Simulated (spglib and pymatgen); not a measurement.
## NdNiGe2: one structure

```cif
data_Ge8Nd4Ni4
_chemical_formula_sum 'Nd4 Ni4 Ge8'
_space_group_name_H-M_alt 'Cmcm'
_space_group_IT_number 63
_space_group_name_Hall '-C 2c 2'
_cell_length_a 4.24632
_cell_length_b 16.66638
_cell_length_c 4.18879
_cell_angle_alpha 90.000
_cell_angle_beta 90.000
_cell_angle_gamma 90.000
loop_
_space_group_symop_operation_xyz
  'x, y, z'
  '-x, -y, -z'
  '-x, -y, z+1/2'
  'x, y, -z+1/2'
  'x, -y, -z'
  '-x, y, z'
  '-x, y, -z+1/2'
  'x, -y, z+1/2'
  'x+1/2, y+1/2, z'
  '-x+1/2, -y+1/2, -z'
  '-x+1/2, -y+1/2, z+1/2'
  'x+1/2, y+1/2, -z+1/2'
  'x+1/2, -y+1/2, -z'
  '-x+1/2, y+1/2, z'
  '-x+1/2, y+1/2, -z+1/2'
  'x+1/2, -y+1/2, z+1/2'
loop_
_atom_site_label
_atom_site_type_symbol
_atom_site_symmetry_multiplicity
_atom_site_Wyckoff_symbol
_atom_site_fract_x
_atom_site_fract_y
_atom_site_fract_z
_atom_site_occupancy
Nd1 Nd 4 c 0.00000 0.10832 0.75000 1
Ni1 Ni 4 c 0.00000 0.68243 0.25000 1
Ge1 Ge 4 c 0.00000 0.25029 0.25000 1
Ge2 Ge 4 c 0.00000 0.54311 0.25000 1
```

Task: List the strongest reflections for Fe Kα radiation (λ = 1.93735 Å).

Result: Simulated powder pattern, Fe Kα, λ = 1.93735 Å (kinematic, ideal powder, no thermal factors, no anomalous dispersion; the 30 strongest lines at most, above 1 %, up to 2θ = 90°):

| 2θ (°) | I/Imax (%) | hkl |
|---|---|---|
| 13.35 | 4.7 | (020) |
| 26.89 | 1.1 | (040) |
| 30.00 | 6.0 | (021) |
| 33.37 | 5.0 | (130) |
| 38.28 | 3.9 | (041) |
| 38.54 | 22 | (111) |
| 40.82 | 6.2 | (060) |
| 43.27 | 100 | (131) |
| 43.36 | 39 | (150) |
| 49.47 | 31 | (061) |
| 51.68 | 5.7 | (151) |
| 54.29 | 30 | (200) |
| 55.10 | 28 | (002) |
| 62.57 | 11 | (081) |
| 62.75 | 2.7 | (171) |
| 63.28 | 1.7 | (221) |
| 65.97 | 1.6 | (132) |
| 68.37 | 1.4 | (241) |
| 69.59 | 13 | (190) |
| 70.09 | 2.7 | (260) |
| 70.80 | 2.7 | (062) |
| 72.59 | 18 | (152) |
| 76.01 | 3.4 | (191) |
| 76.50 | 18 | (261) |
| 77.44 | 1.6 | (0 10 1) |
| 81.03 | 19 | (202) |
| 87.46 | 9.0 | (281) |

The structure is the DFT-relaxed one (GGA, GGA+U or r2SCAN) of Materials Project entry mp-5215. (spglib and pymatgen; tolerance 0.01 Å.)
